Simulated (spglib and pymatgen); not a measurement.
The cell below is in an arbitrary setting: basis, origin, orientation and order of atoms are not standard.

```cif
data_NaPr2Se3
_chemical_formula_sum 'Na1 Pr2 Se3'
_space_group_name_H-M_alt 'P 1'
_space_group_IT_number 1
_cell_length_a 7.34399
_cell_length_b 7.39437
_cell_length_c 7.39437
_cell_angle_alpha 47.863
_cell_angle_beta 60.225
_cell_angle_gamma 99.561
loop_
_space_group_symop_operation_xyz
  'x, y, z'
loop_
_atom_site_label
_atom_site_type_symbol
_atom_site_fract_x
_atom_site_fract_y
_atom_site_fract_z
_atom_site_occupancy
Na1 Na 0.27236 0.38828 0.68963 1
Pr1 Pr 0.93650 0.38828 0.36135 1
Pr2 Pr 0.60822 0.38828 0.01791 1
Se1 Se 0.60560 0.88828 0.52315 1
Se2 Se 0.27236 0.88828 0.18963 1
Se3 Se 0.93912 0.88828 0.85611 1
```

### Question
Reduce this cell to its standard setting and name the space group.

### Answer
Orthorhombic, point group mmm, Pearson symbol oI12; the primitive cell holds 6 atoms. Sites, in one of the equivalent choices of origin:

Space group Immm (No. 71); a = 4.236 Å, b = 5.999 Å, c = 12.836 Å, α = 90.00°, β = 90.00°, γ = 90.00°

```tsv
atom	site	symmetry	x	y	z
Na	2a	mmm	0.0000	0.0000	0.0000
Pr	4i	mm2	0.0000	0.0000	0.3359
Se	2d	mmm	0.0000	0.5000	0.0000
Se	4j	mm2	0.5000	0.0000	0.1668
```

Coordinates from mp-1220945 of the Materials Project (computed, not measured). Analysis: spglib and pymatgen, 0.01 Å.
